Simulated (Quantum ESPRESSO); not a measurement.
## Mn3Sb: magnetocrystalline anisotropy

Which axis do the moments of Mn3Sb prefer, and by how much?

Calculated with Quantum ESPRESSO 7.5; PBE; plane waves with PseudoDojo 0.4.1 SR PBE standard potentials, then spin–orbit coupling on the fully relativistic files of the same set.

## 1. The starting structure

Symmetry: Pm-3m, No. 221, cubic system. The conventional cell has a = 4.002 Å, b = 4.002 Å, c = 4.002 Å, α = 90.00°, β = 90.00°, γ = 90.00°. Nearest to Mn lie 4 Sb at 2.83 Å and 8 Mn at 2.83 Å. Nearest to Sb lie 12 Mn at 2.83 Å. Farther neighbours are not listed.

The cell comes from the Crystallography Open Database.

## 2. Collinear run on scalar-relativistic files

pw.in

```
&CONTROL
  calculation = 'scf'
  prefix = 'pwscf'
  outdir = './tmp'
  pseudo_dir = './pseudo'
  disk_io = 'low'
/
&SYSTEM
  ibrav = 0
  celldm(1) = 8
  nat = 4
  ntyp = 2
  ecutwfc = 72
  nbnd = 45
  occupations = 'smearing'
  smearing = 'fd'
  degauss = 0.00367493
  nspin = 2
  starting_magnetization(1) = 0.2333
  starting_magnetization(2) = 0
/
&ELECTRONS
  conv_thr = 8d-11
  electron_maxstep = 150
  mixing_beta = 0.3
/
ATOMIC_SPECIES
Mn     54.9380 Mn.upf
Sb    121.7600 Sb.upf
CELL_PARAMETERS alat
   0.9452646291144    0.0000000000000    0.0000000000000
   0.0000000000000    0.9452646291144    0.0000000000000
   0.0000000000000    0.0000000000000    0.9452646291144
ATOMIC_POSITIONS crystal
Mn      0.0000000000    0.5000000000    0.5000000000
Mn      0.5000000000    0.0000000000    0.5000000000
Mn      0.5000000000    0.5000000000    0.0000000000
Sb      0.0000000000    0.0000000000    0.0000000000
K_POINTS automatic
8 8 8 0 0 0
```

On the command line:

```bash
OMP_NUM_THREADS=1 mpirun -n 4 pw.x -nk 4 -in pw.in > pw.out
```

Log:

```text
Program PWSCF v.7.5 starts

     Message from routine setup:
     using ibrav=0 with symmetry is DISCOURAGED, use correct ibrav instead

     K-points division:     npool     =       4
     Subspace diagonalization in iterative solution of the eigenvalue problem:

     G-vector sticks info
     --------------------
     sticks:   dense  smooth     PW     G-vecs:    dense   smooth      PW
     Sum        1313    1313    385                35729    35729    5695

     Using Slab Decomposition

     bravais-lattice index     =            0
     lattice parameter (alat)  =       8.0000  a.u.
     unit-cell volume          =     432.4443 (a.u.)^3
     number of atoms/cell      =            4
     number of atomic types    =            2
     number of electrons       =        60.00
     number of Kohn-Sham states=           45
     kinetic-energy cutoff     =      72.0000  Ry
     charge density cutoff     =     288.0000  Ry
     scf convergence threshold =      8.0E-11
     mixing beta               =       0.3000
     number of iterations used =            8  plain     mixing
     Exchange-correlation= PBE
                           (   1   4   3   4   0   0   0)

     celldm(1)=   8.000000  celldm(2)=   0.000000  celldm(3)=   0.000000
     celldm(4)=   0.000000  celldm(5)=   0.000000  celldm(6)=   0.000000

     crystal axes: (cart. coord. in units of alat)
               a(1) = (   0.945265   0.000000   0.000000 )
               a(2) = (   0.000000   0.945265   0.000000 )
               a(3) = (   0.000000   0.000000   0.945265 )

     reciprocal axes: (cart. coord. in units 2 pi/alat)
               b(1) = (  1.057905  0.000000  0.000000 )
               b(2) = (  0.000000  1.057905  0.000000 )
               b(3) = (  0.000000  0.000000  1.057905 )

     PseudoPot. # 1 for Mn read from file:
     Mn.upf
     Pseudo is Norm-conserving + core correction, Zval = 15.0
     Generated using ONCVPSP code by D. R. Hamann
     Using radial grid of 1464 points,  6 beta functions with:
                l(1) =   0
                l(2) =   0
                l(3) =   1
                l(4) =   1
                l(5) =   2
                l(6) =   2

     PseudoPot. # 2 for Sb read from file:
     Sb.upf
     Pseudo is Norm-conserving + core correction, Zval = 15.0
     Generated using ONCVPSP code by D. R. Hamann
     Using radial grid of 1434 points,  6 beta functions with:
                l(1) =   0
                l(2) =   0
                l(3) =   1
                l(4) =   1
                l(5) =   2
                l(6) =   2

     atomic species   valence    mass     pseudopotential
     Mn               15.00    54.93800     Mn( 1.00)
     Sb               15.00   121.76000     Sb( 1.00)

     Starting magnetic structure
     atomic species   magnetization
     Mn              0.233
     Sb              0.000

     48 Sym. Ops., with inversion, found

   Cartesian axes

     site n.     atom                  positions (alat units)
         1        Mn     tau(   1) = (   0.0000000   0.4726323   0.4726323  )
         2        Mn     tau(   2) = (   0.4726323   0.0000000   0.4726323  )
         3        Mn     tau(   3) = (   0.4726323   0.4726323   0.0000000  )
         4        Sb     tau(   4) = (   0.0000000   0.0000000   0.0000000  )

     number of k points=    35  Fermi-Dirac smearing, width (Ry)=  0.0037
                       cart. coord. in units 2pi/alat
        k(    1) = (   0.0000000   0.0000000   0.0000000), wk =   0.0019531
        k(    2) = (   0.0000000   0.0000000   0.1322381), wk =   0.0117188
        k(    3) = (   0.0000000   0.0000000   0.2644762), wk =   0.0117188
        k(    4) = (   0.0000000   0.0000000   0.3967143), wk =   0.0117188
        k(    5) = (   0.0000000   0.0000000  -0.5289524), wk =   0.0058594
        [... 30 further k-points ...]

     Dense  grid:    35729 G-vectors     FFT dimensions: (  45,  45,  45)

     Generating pointlists ...
     new r_m :   0.2757 (alat units)  2.2057 (a.u.) for type    1
     new r_m :   0.2757 (alat units)  2.2057 (a.u.) for type    2

     Initial potential from superposition of free atoms

     starting charge      59.9979, renormalised to      60.0000
     Starting wfcs are   39 randomized atomic wfcs +    6 random wfcs

     Self-consistent Calculation

     iteration #  1     ecut=    72.00 Ry     beta= 0.30
     Davidson diagonalization with overlap
     ethr =  1.00E-02,  avg # of iterations =  3.4

     Threshold (ethr) on eigenvalues was too large:
     Diagonalizing with lowered threshold

     Davidson diagonalization with overlap
     ethr =  4.81E-04,  avg # of iterations =  1.2

     total energy              =    -835.23270296 Ry
     estimated scf accuracy    <       0.28546333 Ry

     total magnetization       =     9.33 Bohr mag/cell
     absolute magnetization    =     9.65 Bohr mag/cell

     iteration #  2     ecut=    72.00 Ry     beta= 0.30
     Davidson diagonalization with overlap
     ethr =  4.76E-04,  avg # of iterations =  2.3

     total energy              =    -835.28370902 Ry
     estimated scf accuracy    <       0.07659027 Ry

     total magnetization       =     9.09 Bohr mag/cell
     absolute magnetization    =     9.43 Bohr mag/cell

     iteration #  3     ecut=    72.00 Ry     beta= 0.30
     Davidson diagonalization with overlap
     ethr =  1.28E-04,  avg # of iterations =  1.6

     total energy              =    -835.30151059 Ry
     estimated scf accuracy    <       0.02646344 Ry

     total magnetization       =     9.23 Bohr mag/cell
     absolute magnetization    =     9.61 Bohr mag/cell

     [... further iterations left out ...]

     iteration # 11     ecut=    72.00 Ry     beta= 0.30
     Davidson diagonalization with overlap
     ethr =  7.60E-12,  avg # of iterations =  2.7

     total energy              =    -835.30728861 Ry
     estimated scf accuracy    <          3.7E-09 Ry

     total magnetization       =     9.15 Bohr mag/cell
     absolute magnetization    =     9.71 Bohr mag/cell

     iteration # 12     ecut=    72.00 Ry     beta= 0.30
     Davidson diagonalization with overlap
     ethr =  6.11E-12,  avg # of iterations =  2.0

     total energy              =    -835.30728861 Ry
     estimated scf accuracy    <          4.0E-10 Ry

     total magnetization       =     9.15 Bohr mag/cell
     absolute magnetization    =     9.71 Bohr mag/cell

     iteration # 13     ecut=    72.00 Ry     beta= 0.30
     Davidson diagonalization with overlap
     ethr =  6.58E-13,  avg # of iterations =  1.9

     total energy              =    -835.30728861 Ry
     estimated scf accuracy    <          1.2E-10 Ry

     total magnetization       =     9.15 Bohr mag/cell
     absolute magnetization    =     9.71 Bohr mag/cell

     iteration # 14     ecut=    72.00 Ry     beta= 0.30
     Davidson diagonalization with overlap
     ethr =  1.94E-13,  avg # of iterations =  2.3

     Magnetic moment per site  (integrated on atomic sphere of radius R)
     atom   1 (R=0.276)  charge= 13.8589  magn=  3.0891
     atom   2 (R=0.276)  charge= 13.8589  magn=  3.0891
     atom   3 (R=0.276)  charge= 13.8589  magn=  3.0891
     atom   4 (R=0.276)  charge= 12.6189  magn= -0.1499

     End of self-consistent calculation

     [... lines left out ...]
     the Fermi energy is    15.5219 ev

!    total energy              =    -835.30728861 Ry
     estimated scf accuracy    <          6.8E-11 Ry
     smearing contrib. (-TS)   =      -0.00327914 Ry
     internal energy E=F+TS    =    -835.30400947 Ry

     The total energy is F=E-TS. E is the sum of the following terms:
     one-electron contribution =    -336.57160281 Ry
     hartree contribution      =     202.42994747 Ry
     xc contribution           =    -155.49824331 Ry
     ewald contribution        =    -545.66411082 Ry

     total magnetization       =     9.15 Bohr mag/cell
     absolute magnetization    =     9.71 Bohr mag/cell

     convergence has been achieved in  14 iterations

=------------------------------------------------------------------------------=
   JOB DONE.
=------------------------------------------------------------------------------=
```

The job ended after 1.7 min (4 MPI ranks of Arm Neoverse V1, shared host; peak memory 0.55 GiB; 6.7 min of CPU time).

Spin moment in the atom's sphere by atom:

```tsv
atom	spin moment in the atom's sphere (μB)
Mn1	3.09
Mn2	3.09
Mn3	3.09
Sb4	-0.15
```

Numbers from this step:

```yaml
smearing_term_ts: 0.04461 eV
magnetization: 9.15 μB
absolute_magnetization: 9.707 μB
final_state: ferromagnetic
```

## 3. One pass along [001] on 10×10×10

Each pass runs in a folder of its own that holds a copy of a collinear save from that input. The collinear spin density is turned to the axis, and its potential is diagonalised once with spin–orbit coupling on fully relativistic PseudoDojo files; the sums over occupied states, with the smearing term, are then compared.

pass.in

```
&CONTROL
  calculation = 'nscf'
  prefix = 'pwscf'
  outdir = './tmp'
  pseudo_dir = './pseudo_fr'
  disk_io = 'nowf'
/
&SYSTEM
  ibrav = 0
  celldm(1) = 8
  nat = 4
  ntyp = 2
  ecutwfc = 72
  nbnd = 78
  occupations = 'smearing'
  smearing = 'fd'
  degauss = 0.00367493
  noncolin = .true.
  lspinorb = .true.
  lforcet = .true.
  starting_magnetization(1) = 0.2333
  angle1(1) = 0
  angle2(1) = 0
  starting_magnetization(2) = 0
  angle1(2) = 0
  angle2(2) = 0
/
&ELECTRONS
  conv_thr = 8d-11
  electron_maxstep = 150
  mixing_beta = 0.3
  startingpot = 'file'
  startingwfc = 'random'
  diago_thr_init = 1d-09
  diago_full_acc = .true.
/
ATOMIC_SPECIES
Mn     54.9380 Mn.upf
Sb    121.7600 Sb.upf
CELL_PARAMETERS alat
   0.9452646291144    0.0000000000000    0.0000000000000
   0.0000000000000    0.9452646291144    0.0000000000000
   0.0000000000000    0.0000000000000    0.9452646291144
ATOMIC_POSITIONS crystal
Mn      0.0000000000    0.5000000000    0.5000000000
Mn      0.5000000000    0.0000000000    0.5000000000
Mn      0.5000000000    0.5000000000    0.0000000000
Sb      0.0000000000    0.0000000000    0.0000000000
K_POINTS automatic
10 10 10 0 0 0
```

On the command line:

```bash
OMP_NUM_THREADS=1 mpirun -n 4 pw.x -nk 4 -in pass.in > pass.out
```

Log:

```text
     [... lines left out ...]
Program PWSCF v.7.5 starts
     [... lines left out ...]
     number of atoms/cell      =            4
     [... lines left out ...]
     number of electrons       =        60.00
     number of Kohn-Sham states=           78
     kinetic-energy cutoff     =      72.0000  Ry
     charge density cutoff     =     288.0000  Ry
     [... lines left out ...]
     Noncollinear calculation with spin-orbit
     [... lines left out ...]
     16 Sym. Ops., with inversion, found
     [... lines left out ...]
     number of k points=   126  Fermi-Dirac smearing, width (Ry)=  0.0037
     [... lines left out ...]
Spin angles Theta, Phi (degree) =   0.0000  0.0000
     [... lines left out ...]
```

It took 8.3 min on 4 MPI ranks; peak memory 0.5 GiB.

The run ended with an error.

## 4. One pass along [001] on 10×10×10

Changes to pass.in since step 3:

```diff
@@ -32,5 +32,6 @@
   startingpot = 'file'
-  startingwfc = 'random'
+  startingwfc = 'atomic+random'
   diago_thr_init = 1d-09
   diago_full_acc = .true.
+  diagonalization = 'cg'
 /
```

Log:

```text
     [... lines left out ...]
Program PWSCF v.7.5 starts
     [... lines left out ...]
     number of atoms/cell      =            4
     [... lines left out ...]
     number of electrons       =        60.00
     number of Kohn-Sham states=           78
     kinetic-energy cutoff     =      72.0000  Ry
     charge density cutoff     =     288.0000  Ry
     [... lines left out ...]
     Noncollinear calculation with spin-orbit
     [... lines left out ...]
     16 Sym. Ops., with inversion, found
     [... lines left out ...]
     number of k points=   126  Fermi-Dirac smearing, width (Ry)=  0.0037
     [... lines left out ...]
Spin angles Theta, Phi (degree) =   0.0000  0.0000
     [... lines left out ...]
     the Fermi energy is    15.5269 ev
     (compare with:    15.5219 eV, computed in scf)
```

Wall time 17 min (4 MPI ranks); peak memory 0.41 GiB.

## 5. One pass along [111] on 10×10×10

Changes to pass.in since step 4:

```diff
@@ -21,7 +21,7 @@
   starting_magnetization(1) = 0.2333
-  angle1(1) = 0
-  angle2(1) = 0
+  angle1(1) = 54.7356
+  angle2(1) = 45
   starting_magnetization(2) = 0
-  angle1(2) = 0
-  angle2(2) = 0
+  angle1(2) = 54.7356
+  angle2(2) = 45
 /
@@ -32,6 +32,5 @@
   startingpot = 'file'
-  startingwfc = 'atomic+random'
+  startingwfc = 'random'
   diago_thr_init = 1d-09
   diago_full_acc = .true.
-  diagonalization = 'cg'
 /
```

Log:

```text
     [... lines left out ...]
Program PWSCF v.7.5 starts
     [... lines left out ...]
     number of atoms/cell      =            4
     [... lines left out ...]
     number of electrons       =        60.00
     number of Kohn-Sham states=           78
     kinetic-energy cutoff     =      72.0000  Ry
     charge density cutoff     =     288.0000  Ry
     [... lines left out ...]
     Noncollinear calculation with spin-orbit
     [... lines left out ...]
     12 Sym. Ops., with inversion, found
     [... lines left out ...]
     number of k points=   116  Fermi-Dirac smearing, width (Ry)=  0.0037
     [... lines left out ...]
Spin angles Theta, Phi (degree) =  54.7356 45.0000
     [... lines left out ...]
     the Fermi energy is    15.5269 ev
     (compare with:    15.5219 eV, computed in scf)
```

Run time: 10 min. Hardware: 4 MPI ranks; peak memory 0.5 GiB.

## 6. One pass along [110] on 10×10×10

Changes to pass.in since step 5:

```diff
@@ -21,6 +21,6 @@
   starting_magnetization(1) = 0.2333
-  angle1(1) = 54.7356
+  angle1(1) = 90
   angle2(1) = 45
   starting_magnetization(2) = 0
-  angle1(2) = 54.7356
+  angle1(2) = 90
   angle2(2) = 45
```

Log:

```text
     [... lines left out ...]
Program PWSCF v.7.5 starts
     [... lines left out ...]
     number of atoms/cell      =            4
     [... lines left out ...]
     number of electrons       =        60.00
     number of Kohn-Sham states=           78
     kinetic-energy cutoff     =      72.0000  Ry
     charge density cutoff     =     288.0000  Ry
     [... lines left out ...]
     Noncollinear calculation with spin-orbit
     [... lines left out ...]
      8 Sym. Ops., with inversion, found
     [... lines left out ...]
     number of k points=   186  Fermi-Dirac smearing, width (Ry)=  0.0037
     [... lines left out ...]
Spin angles Theta, Phi (degree) =  90.0000 45.0000
     [... lines left out ...]
```

Elapsed: 15 min, on 4 MPI ranks; peak memory 0.5 GiB.

The run ended with an error.

## 7. One pass along [110] on 10×10×10

Changes to pass.in since step 6:

```diff
@@ -32,5 +32,6 @@
   startingpot = 'file'
-  startingwfc = 'random'
+  startingwfc = 'atomic+random'
   diago_thr_init = 1d-09
   diago_full_acc = .true.
+  diagonalization = 'cg'
 /
```

Log:

```text
     [... lines left out ...]
Program PWSCF v.7.5 starts
     [... lines left out ...]
     number of atoms/cell      =            4
     [... lines left out ...]
     number of electrons       =        60.00
     number of Kohn-Sham states=           78
     kinetic-energy cutoff     =      72.0000  Ry
     charge density cutoff     =     288.0000  Ry
     [... lines left out ...]
     Noncollinear calculation with spin-orbit
     [... lines left out ...]
      8 Sym. Ops., with inversion, found
     [... lines left out ...]
     number of k points=   186  Fermi-Dirac smearing, width (Ry)=  0.0037
     [... lines left out ...]
Spin angles Theta, Phi (degree) =  90.0000 45.0000
     [... lines left out ...]
     the Fermi energy is    15.5269 ev
     (compare with:    15.5219 eV, computed in scf)
```

Run time: 24 min. Hardware: 4 MPI ranks; peak memory 0.41 GiB.

## 8. The smearing term

The sum of energies times occupations is what pw.x prints as eband (for fewer than 100 k points). With Fermi–Dirac smearing the quantity to compare holds −TS as well, computed here from the energies and weights in the run's XML file (meV a cell, from the first axis, mesh 10×10×10):

```tsv
axis	plain sum	−TS	free energy
[001]	0.0000	0.0000	0.0000
[111]	-0.0085	0.0049	-0.0036
[110]	-0.0063	0.0037	-0.0027
```

## 9. Anisotropy

A pass yields neither state nor moment: for the force theorem these columns are the collinear run's. Anisotropy, by row:

```tsv
way	mesh	axis	state	energy less the first axis' (meV a primitive cell)	largest spin moment (μB)	CPU time (s)
force theorem	10x10x10	[001]	ferromagnetic	0	3.089	3966
force theorem	10x10x10	[111]	ferromagnetic	-0.003642	3.089	2469
force theorem	10x10x10	[110]	ferromagnetic	-0.002659	3.089	5729
```

## 10. Outcome

```json
{
 "state": "ferromagnetic",
 "largest spin moment": "3.09 μB",
 "easy axis of those tried, on this mesh": "not resolved",
 "energy along [111] less [001] (force theorem)": "-0.00364 meV a primitive cell, -0.0091 MJ/m³"
}
```

What this shows: On 10×10×10, leaving out the smearing term would shift a difference by 0.0049 meV, against 0.0036 meV for the largest. Differences this small usually change with the mesh, so the easy axis is taken as not resolved. One mesh cannot show that the size is converged, and with itinerant moments even the sign can change with the mesh. Shape anisotropy is not included. The moments were started parallel in the primitive cell; if the crystal orders otherwise, its anisotropy is another. 2 runs with spin–orbit coupling did not finish. The cutoff lies under the 96 Ry that these files are usually run at.

[Logs and program files are shortened in this print: banners, set-up blocks, solver, clock and traceback lines can be left out without a mark of their own.]

[Logs are printed without paths, hosts, clocks, repeated set-up lines and the standing remarks that a program may print on its own settings, such as how far it seeks lower states.]

[Hosts, paths, dates, database ids (printed as entryN), source tags and the programs' standing remarks are cut or masked in the printed files.]

[Where a cell is said to come from a database of computed structures, the database is the Materials Project.]
